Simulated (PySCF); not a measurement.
Gas-phase reaction: GaF + H → GaH + F

Method: PySCF energies plus ideal-gas RRHO corrections (1 bar). † marks an energy on the PBE0/def2-TZVP geometry and frequencies. Open shells (unrestricted): H (multiplicity 2), F (multiplicity 2, electronic degeneracy 6); the rest are closed-shell singlets. Spin-orbit splitting is ignored; it lowers the true energy and changes the entropy of F. Ga: all electrons, no relativistic terms. GaH: computed as isolated molecules; such fragments, hydroxides, amides, oligomers or adducts are transient or little studied in the gas. The harmonic model lacks anharmonicity and excited electronic states, which grow with temperature; levels with a mode under 35 cm⁻¹ are left out.

ΔH° and ΔS° at 298 K: HF/def2-TZVP† 212 kJ, 18 J/K; M06-2X/def2-TZVP† 312 kJ, 18 J/K; PBE/def2-TZVP† 333 kJ, 18 J/K; r2SCAN/def2-TZVP† 314 kJ, 18 J/K; LDA/def2-TZVP† 381 kJ, 18 J/K; ωB97M-V/def2-TZVP† 305 kJ, 18 J/K.

With the heat capacities included, give log10 K (1 bar) at 500, 1400, 1600, 1800, 2000 K from HF/def2-TZVP†, M06-2X/def2-TZVP†, PBE/def2-TZVP†, r2SCAN/def2-TZVP†, LDA/def2-TZVP†, ωB97M-V/def2-TZVP†.


```
T (K)  HF/def2-TZVP†  M06-2X/def2-TZVP†  PBE/def2-TZVP†  r2SCAN/def2-TZVP†  LDA/def2-TZVP†  ωB97M-V/def2-TZVP†
-----  -------------  -----------------  --------------  -----------------  --------------  ------------------
500            -21.2              -31.7           -33.9              -31.9           -38.9               -31.0
1400            -7.1              -10.9           -11.7              -10.9           -13.4               -10.6
1600            -6.2               -9.4           -10.1               -9.5           -11.7                -9.2
1800            -5.4               -8.3            -8.9               -8.4           -10.3                -8.1
2000            -4.8               -7.4            -8.0               -7.5            -9.2                -7.3
```
